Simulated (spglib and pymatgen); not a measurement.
```
CELL_PARAMETERS angstrom
      7.23392    -2.18098     0.00000
      7.23392     2.18098     0.00000
     -5.25878     0.00000     9.29858
ATOMIC_POSITIONS crystal
  Sr 0.00000 0.00000 0.00000
  Eu 0.59958 0.59958 0.40013
  Eu 0.40042 0.40042 0.59987
  Eu 0.20017 0.20017 0.79868
  Eu 0.79983 0.79983 0.20132
  Se 0.20130 0.20130 0.30286
  Se 0.79870 0.79870 0.69714
  Se 0.39800 0.39800 0.10174
  Se 0.60200 0.60200 0.89826
  Se 0.00000 0.00000 0.50000
```

### Question
Compute the reciprocal basis b1, b2, b3 (a_i·b_j = 2π δ_ij).

### Answer
rows in 1/Å:
```
 0.4343  -1.4405   0.2456
 0.4343   1.4405   0.2456
 0.0000   0.0000   0.6757
```

Zone volume 0.8454 Å⁻³.

### Question
How many irreducible k-points remain of a Γ-centred 12×12×6 mesh, with time reversal?

### Answer
242 of 864.

Coordinates from mp-1218290 of the Materials Project (computed, not measured). (spglib and pymatgen; tolerance 0.01 Å.)
